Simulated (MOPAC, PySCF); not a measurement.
CH$_{5}$BSi, SMILES `BC=[SiH2]`, neutral singlet in the gas phase. 

Z-matrix (Å, degrees):
```
C
H 1 1.0848
B 1 1.5117 2 122.51
H 3 1.1948 1 121.77 2 -0.38
H 3 1.1981 4 118.32 1 179.86
Si 1 1.7171 2 120.38 3 -179.39
H 6 1.4722 1 121.50 2 179.99
H 6 1.4798 7 113.12 5 179.64
```
Charge 0, spin multiplicity 1.

All levels are single points at this geometry (B3LYP-D3(BJ)/def2-TZVP); Pople sets use spherical d functions. Orbital energies aren't observables, and empty levels follow the basis.

```tsv
level	HOMO (eV)	LUMO (eV)	gap (eV)	dipole (D)	vertical IE, Delta-SCF (eV)
B3LYP-D3(BJ)/def2-TZVP in PySCF	-7.20	-2.52	4.67	2.74	–
B3LYP/3-21G in PySCF	-7.18	-2.34	4.84	2.42	–
B3LYP/LANL2DZ in PySCF	-7.28	-2.53	4.75	2.56	–
BP86/6-31G* in PySCF	-6.45	-3.04	3.42	2.41	–
SVWN5/6-31G* in PySCF	-6.53	-3.15	3.38	2.47	–
HF/6-31G* in PySCF	-9.12	1.22	10.34	2.68	7.79
HF/STO-3G in PySCF	-6.56	5.36	11.92	3.30	–
PM6 in MOPAC	-8.75	-0.93	7.82	4.03	–
PM7 in MOPAC	-9.58	-1.72	7.86	1.80	–
```
